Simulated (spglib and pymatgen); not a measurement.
# Y$_{2}$Co$_{14}$Cu$_{3}$: a form to analyse

The cell below is in an arbitrary setting: basis, origin, orientation and order of atoms are not standard.

```
Y2Co14Cu3
1.0
    0.59658    -8.29353     0.23302
   -2.76026     4.26727    10.47573
   -3.86062    -0.47883    -7.15844
Co Cu Y
28 6 4
Direct
  0.43640   0.34853   0.32186
  0.10914   0.39541   0.86874
  0.68812   0.97439   0.44772
  0.73933   0.85981   0.06899
  0.39559   0.68794   0.30083
  0.38519   0.18274   0.42022
  0.73500   0.06815   0.04148
  0.10914   0.69401   0.16734
  0.68812   0.69401   0.16734
  0.22372   0.85981   0.06899
  0.38952   0.39541   0.86874
  0.01538   0.34853   0.32186
  0.22372   0.85981   0.59729
  0.38519   0.18274   0.89192
  0.90079   0.69834   0.40752
  0.90079   0.18274   0.89192
  0.22372   0.34420   0.08168
  0.73933   0.85981   0.59729
  0.90079   0.18274   0.42022
  0.90079   0.69834   0.93582
  0.43640   0.06815   0.04148
  0.72892   0.35460   0.18838
  0.73500   0.64713   0.62046
  0.01538   0.64713   0.62046
  0.38952   0.97439   0.44772
  0.22372   0.34420   0.55338
  0.39559   0.68794   0.02171
  0.72892   0.35460   0.46750
  0.56226   0.02127   0.74460
  0.56226   0.52127   0.74460
  0.56226   0.52127   0.24460
  0.06226   0.52127   0.24460
  0.06226   0.52127   0.74460
  0.56226   0.02127   0.24460
  0.72892   0.35460   0.82794
  0.06226   0.02127   0.49460
  0.39559   0.68794   0.66127
  0.06226   0.02127   0.99460
```

Question: What is the symmetry of this crystal? Give space group, standard cell and sites.

Answer: Hexagonal, point group 6/mmm, Pearson symbol hP38; the primitive cell holds 38 atoms. Sites, in one of the equivalent choices of origin:

Space group P6₃/mmc (No. 194); a = 8.3182 Å, b = 8.3182 Å, c = 8.1472 Å, α = 90.00°, β = 90.00°, γ = 120.00°

```json
[
 {"atom": "Y", "site": "2b", "symmetry": "-6m2", "x": "0.0000", "y": "0.0000", "z": "0.2500"},
 {"atom": "Y", "site": "2d", "symmetry": "-6m2", "x": "0.6667", "y": "0.3333", "z": "0.2500"},
 {"atom": "Co", "site": "4f", "symmetry": "3m.", "x": "0.3333", "y": "0.6667", "z": "0.1104"},
 {"atom": "Co", "site": "12j", "symmetry": "m..", "x": "0.0469", "y": "0.3741", "z": "0.2500"},
 {"atom": "Co", "site": "12k", "symmetry": ".m.", "x": "0.3229", "y": "0.1615", "z": "0.0141"},
 {"atom": "Cu", "site": "6g", "symmetry": ".2/m.", "x": "0.5000", "y": "0.5000", "z": "0.5000"}
]
```

The structure is the DFT-relaxed one (GGA, GGA+U or r2SCAN) of Materials Project entry mp-1199930. (spglib and pymatgen; tolerance 0.01 Å.)
